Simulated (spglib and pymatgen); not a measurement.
**NaNO3: a form to analyse**

This cell was written in a non-standard basis with a shifted origin.

```yaml
crystal:
  lattice:
    - [0.00000, -2.89075, 2.86044]
    - [5.00693, 2.89075, -2.86044]
    - [-2.50346, 1.44538, 2.86044]
  atoms:
    - { symbol: N, position: [0.51096, 0.35118, 0.01949] }
    - { symbol: Na, position: [0.51096, 0.85118, 0.01949] }
    - { symbol: O, position: [0.51096, 0.09975, 0.76806] }
    - { symbol: O, position: [0.76240, 0.60262, 0.01949] }
    - { symbol: O, position: [0.25953, 0.35118, 0.27093] }
```

Problem. Determine the space group and list the independent atoms.

Solution. Trigonal, point group 32, Pearson symbol hR5; the primitive cell holds 5 atoms. Sites, in one of the equivalent choices of origin:

Space group R32, hexagonal axes (No. 155); a = b = 5.007 Å, c = 8.581 Å, α = β = 90.00°, γ = 120.00°

| atom | site | symmetry | x | y | z |
|---|---|---|---|---|---|
| Na | 3a | 32 | 0.0000 | 0.0000 | 0.0000 |
| N | 3b | 32 | 0.0000 | 0.0000 | 0.5000 |
| O | 9e | .2 | 0.7486 | 0.7486 | 0.5000 |

Structure: Materials Project mp-1220986, relaxed with DFT. By spglib and pymatgen, symprec 0.01 Å.
